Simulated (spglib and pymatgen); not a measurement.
```
Fe3Ge
1.0
    0.00000     2.87558     2.87558
    2.87558     0.00000     2.87558
    2.87558     2.87558     0.00000
Fe Ge
3 1
Direct
  0.50000   0.50000   0.50000
  0.25000   0.25000   0.25000
  0.75000   0.75000   0.75000
  0.00000   0.00000   0.00000
```

**Question.** Compute the reciprocal basis b1, b2, b3 (a_i·b_j = 2π δ_ij).

**Answer.** rows in 1/Å:
```
-1.0925   1.0925   1.0925
 1.0925  -1.0925   1.0925
 1.0925   1.0925  -1.0925
```

Zone volume 5.216 Å⁻³.

**Question.** Reduce the Γ-centred 13×13×13 Monkhorst–Pack mesh by symmetry and time reversal: how many points are left?

**Answer.** 84 of 2197.

**Question.** Which high-symmetry points and path would a band plot use?

**Answer.** Several could match; the one computed here: the path of Hinuma et al. (seekpath, lattice type cF2): Γ–X, X–U, K–Γ, Γ–L, L–W, W–X.

```json
[
 {"point": "Γ", "k1": "0.0000", "k2": "0.0000", "k3": "0.0000"},
 {"point": "X", "k1": "0.5000", "k2": "0.0000", "k3": "0.5000"},
 {"point": "U", "k1": "0.6250", "k2": "0.2500", "k3": "0.6250"},
 {"point": "K", "k1": "0.3750", "k2": "0.3750", "k3": "0.7500"},
 {"point": "L", "k1": "0.5000", "k2": "0.5000", "k3": "0.5000"},
 {"point": "W", "k1": "0.5000", "k2": "0.2500", "k3": "0.7500"}
]
```

Coordinates from mp-20711 of the Materials Project (computed, not measured). (spglib and pymatgen; tolerance 0.01 Å.)
